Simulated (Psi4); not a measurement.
H5Si2 (SMILES [SiH2-][SiH3]), charge -1, singlet, at a GFN2-xTB geometry (a gas-phase anion, which may not be bound at this level), with bond 4-1 at 1.3 times its length; Psi4 with HF/def2-SVP.

Here is a job for Psi4.
```
memory 2 GB

molecule mol {
-1 1
Si   -0.009761    0.207190    1.165552
Si    0.007602   -0.113785   -1.036668
H    -1.128046   -0.649014    1.687229
H     1.469646   -0.860965    1.860313
H     0.030934   -1.293999   -1.967317
H    -1.163634    0.607094   -1.618711
H     1.162724    0.642714   -1.605561
}

set {
  basis def2-svp
  reference rhf
}

energy('scf')
print_variables()
```

It wrote (shortened):

```
   => Loading Basis Set <=

    Name: DEF2-SVP
    Role: ORBITAL
    Keyword: BASIS

         ---------------------------------------------------------
                                   SCF
               by Justin Turney, Rob Parrish, Andy Simmonett
                          and Daniel G. A. Smith
                              RHF Reference
         ---------------------------------------------------------

  ==> Geometry <==

    Molecular point group: c1
    Full point group: C1

    Geometry (in Angstrom), charge = -1, multiplicity = 1:

       Center              X                  Y                   Z               Mass
    ------------   -----------------  -----------------  -----------------  -----------------
         SI          -0.014911261465     0.190026493265     1.133599691140    27.976926534650
         SI           0.002451738535    -0.130948506735    -1.068620308860    27.976926534650
         H           -1.133196261465    -0.666177506735     1.655276691140     1.007825032230
         H            1.464495738535    -0.878128506735     1.828360691140     1.007825032230
         H            0.025783738535    -1.311162506735    -1.999269308860     1.007825032230
         H           -1.168784261465     0.589930493265    -1.650663308860     1.007825032230
         H            1.157573738535     0.625550493265    -1.637513308860     1.007825032230

  Running in c1 symmetry.

  Rotational constants: A =      1.58967  B =      0.19050  C =      0.18590 [cm^-1]
  Rotational constants: A =  47657.11286  B =   5711.09145  C =   5573.01391 [MHz]
  Nuclear repulsion =   83.571886711904710

  Charge       = -1
  Multiplicity = 1
  Electrons    = 34
  Nalpha       = 17
  Nbeta        = 17

  ==> Algorithm <==

  SCF Algorithm Type is DF.
  DIIS enabled.
  MOM disabled.
  Fractional occupation disabled.
  Guess Type is SAD.
  Energy threshold   = 1.00e-06
  Density threshold  = 1.00e-06
  Integral threshold = 1.00e-12

  ==> Primary Basis <==

  Basis Set: DEF2-SVP
    Blend: DEF2-SVP
    Number of shells: 31
    Number of basis functions: 61
    Number of Cartesian functions: 63
    Spherical Harmonics?: true
    Max angular momentum: 2

   => Loading Basis Set <=

    Name: (DEF2-SVP AUX)
    Role: JKFIT
    Keyword: DF_BASIS_SCF

  ==> Integral Setup <==

  SCF_SUBTYPE=INCORE selected. In-core MEM_DF algorithm will be used.
  Using in-core AOs.

  ==> MemDFJK: Density-Fitted J/K Matrices <==

    J tasked:                   Yes
    K tasked:                   Yes
    wK tasked:                   No
    Algorithm:                 Core
    Schwarz Cutoff:           1E-12
    Mask sparsity (%):       0.4837
    Fitting Condition:        1E-10

   => Auxiliary Basis Set <=

  Basis Set: (DEF2-SVP AUX)
    Blend: DEF2-UNIVERSAL-JKFIT
    Number of shells: 106
    Number of basis functions: 346
    Number of Cartesian functions: 410
    Spherical Harmonics?: true
    Max angular momentum: 4

  Minimum eigenvalue in the overlap matrix is 5.9205219022E-03.
  Reciprocal condition number of the overlap matrix is 1.3481205806E-03.
    Using symmetric orthogonalization.

  ==> Pre-Iterations <==

  SCF Guess: Superposition of Atomic Densities via on-the-fly atomic UHF (no occupation information).

   -------------------------
    Irrep   Nso     Nmo
   -------------------------
     A         61      61
   -------------------------
    Total      61      61
   -------------------------

  ==> Iterations <==

                           Total Energy        Delta E     RMS |[F,P]|

   @DF-RHF iter SAD:  -579.79215389261083   -5.79792e+02   0.00000e+00
   @DF-RHF iter   1:  -580.45797983922171   -6.65826e-01   3.58876e-03 DIIS/ADIIS
   @DF-RHF iter   2:  -580.51431551439100   -5.63357e-02   1.28630e-03 DIIS/ADIIS
   @DF-RHF iter   3:  -580.52040832201385   -6.09281e-03   3.63910e-04 DIIS/ADIIS
   @DF-RHF iter   4:  -580.52150629076516   -1.09797e-03   5.56913e-05 DIIS
   @DF-RHF iter   5:  -580.52153423087236   -2.79401e-05   1.40803e-05 DIIS
   @DF-RHF iter   6:  -580.52153622899289   -1.99812e-06   4.14507e-06 DIIS
   @DF-RHF iter   7:  -580.52153639949552   -1.70503e-07   1.08730e-06 DIIS
   @DF-RHF iter   8:  -580.52153641338145   -1.38859e-08   3.16346e-07 DIIS
  Energy and wave function converged.

  ==> Post-Iterations <==

    Orbital Energies [Eh]
    ---------------------

    Doubly Occupied:

[...]
    Virtual:

[...]
    Final Occupation by Irrep:
              A
    DOCC [    17 ]
    NA   [    17 ]
    NB   [    17 ]

  @DF-RHF Final Energy:  -580.52153641338145

   => Energetics <=

    Nuclear Repulsion Energy =             83.5718867119047104
    One-Electron Energy =                -977.7978014614326412
    Two-Electron Energy =                 313.7043783361464762
    Total Energy =                       -580.5215364133814546

Computation Completed

Properties will be evaluated at   0.000000,   0.000000,   0.000000 [a0]

Properties computed using the SCF density matrix

 Multipole Moments:

 ------------------------------------------------------------------------------------
     Multipole            Electronic (a.u.)      Nuclear  (a.u.)        Total (a.u.)
 ------------------------------------------------------------------------------------

 L = 1.  Multiply by 2.5417464519 to convert [e a0] to [Debye]
 Dipole X            :         -0.8283281            0.3239735           -0.5043546
 Dipole Y            :          1.4896885           -1.5361503           -0.0464618
 Dipole Z            :          0.5976309           -1.6895988           -1.0919679
 Magnitude           :                                                    1.2037135

 ------------------------------------------------------------------------------------

  Variable Map:
  ----------------------------------------------------------------------------
[...]
  Array Variable Map:
  ----------------------------------------------------------------------------
[...]
[...]
```
